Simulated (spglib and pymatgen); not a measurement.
Space group P-3m1 (No. 164); a = 4.2222 Å, b = 4.2222 Å, c = 6.5661 Å, α = 90.00°, β = 90.00°, γ = 120.00°

```
atom  site  symmetry       x       y       z
----  ----  --------  ------  ------  ------
Er      1a      -3m.  0.0000  0.0000  0.0000
Al      2d       3m.  0.6667  0.3333  0.3541
Ge      2d       3m.  0.3333  0.6667  0.2567
```

Q: List the strongest reflections for neutron radiation (λ = 1.5401 Å).

A: Simulated powder pattern, neutron, λ = 1.5401 Å (kinematic, ideal powder, no thermal factors, coherent scattering alone; the 30 strongest lines at most, above 1 %, up to 2θ = 90°):

```
2θ (°)  d (Å)  I/Imax (%)                    hkl
------  -----  ----------  ---------------------
13.47   6.566         2.7                 (0001)
24.31   3.657         4.4             (1 0 -1 0)
27.13   3.283         8.5                 (0002)
27.90   3.195          88  (0 1 -1 1)+(1 0 -1 1)
36.75   2.443          83  (0 1 -1 2)+(1 0 -1 2)
41.20   2.189         9.7                 (0003)
42.79   2.111         100             (1 1 -2 0)
45.06   2.010         1.6             (1 1 -2 1)
48.41   1.878          47  (1 0 -1 3)+(0 1 -1 3)
49.82   1.828         1.2             (2 0 -2 0)
51.40   1.776          16             (1 1 -2 2)
51.85   1.761          29  (2 0 -2 1)+(0 2 -2 1)
55.95   1.642         7.1                 (0004)
57.64   1.597          38  (2 0 -2 2)+(0 2 -2 2)
60.90   1.519          31             (1 1 -2 3)
66.57   1.403          29  (0 2 -2 3)+(2 0 -2 3)
67.72   1.382         1.5             (2 1 -3 0)
69.42   1.352          37  (1 2 -3 1)+(2 1 -3 1)
72.92   1.296          29             (1 1 -2 4)
74.39   1.274          54  (1 2 -3 2)+(2 1 -3 2)
77.08   1.236          40  (0 1 -1 5)+(1 0 -1 5)
78.36   1.219          40             (3 0 -3 0)
82.44   1.169          44  (2 1 -3 3)+(1 2 -3 3)
84.74   1.143         8.1  (3 0 -3 2)+(0 3 -3 2)
87.35   1.115         2.1             (1 1 -2 5)
```

The structure is the DFT-relaxed one (GGA, GGA+U or r2SCAN) of Materials Project entry mp-13069. Worked out with spglib and pymatgen to 0.01 Å.
